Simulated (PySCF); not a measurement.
AlF, SMILES [Al][F] (connectivity only; charge and spin as stated), neutral, multiplicity 1. Geometry optimised at PBE-D3(BJ)/def2-TZVPD.

All values below come from PBE-D3(BJ)/def2-TZVPD in PySCF.

Harmonic wavenumbers (cm⁻¹): 742. Rotational constants (GHz): 15.94 (linear); symmetry number 1.

**Question.** Work out the zero-point energy and the ideal-gas rigid-rotor harmonic-oscillator thermochemistry at 298.15 K and 1 atm.

**Answer.** ZPE = ½ Σ hcν = ½ × 742 cm⁻¹ = 4.44 kJ/mol. H − E(el) = 13.37 kJ/mol. Entropy in J/(mol K): translation 156.49, rotation 57.92, vibration 1.09, total 215.49. G − E(el) = -50.88 kJ/mol. Cp = 32.24 J/(mol K).
